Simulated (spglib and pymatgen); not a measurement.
Space group Pbca (No. 61); a = 6.2227 Å, b = 7.7340 Å, c = 8.1402 Å, α = β = γ = 90.00°

| atom | site | symmetry | x | y | z |
|---|---|---|---|---|---|
| Zn | 8c | 1 | 0.4608 | 0.3962 | 0.3735 |
| Sb | 8c | 1 | 0.1409 | 0.0841 | 0.1088 |

Task: How many optical modes are there at Γ, of which symmetry, and which show in IR and Raman spectra?

Result: Point group mmm, 16 atoms in the primitive cell, 48 modes. Γ = 6Ag + 6B1g + 6B2g + 6B3g + 6Au + 6B1u + 6B2u + 6B3u. Acoustic: B1u + B2u + B3u. IR active: 5B1u + 5B2u + 5B3u. Raman active: 6Ag + 6B1g + 6B2g + 6B3g. Silent: 6Au. (Labels as in phonopy's character tables, standard setting.)

Task: Which tensor components does the point group allow?

Result: 
```
Quantity                                                                                Value
------------------------  -------------------------------------------------------------------
Point group                                                                               mmm
Centre of inversion                                                                       yes
Chiral (Sohncke) group                                                                     no
Spontaneous polarisation                                                            forbidden
Dielectric tensor                                       3 independent; non-zero ε11, ε22, ε33
Piezoelectric tensor                                                                 all zero
Elastic tensor            9 independent; non-zero C11, C12, C13, C22, C23, C33, C44, C55, C66
```

(Cartesian frame: a along x, b in the xy plane; Voigt indices.)

Coordinates from mp-753 of the Materials Project (computed, not measured). (spglib and pymatgen; tolerance 0.01 Å.)
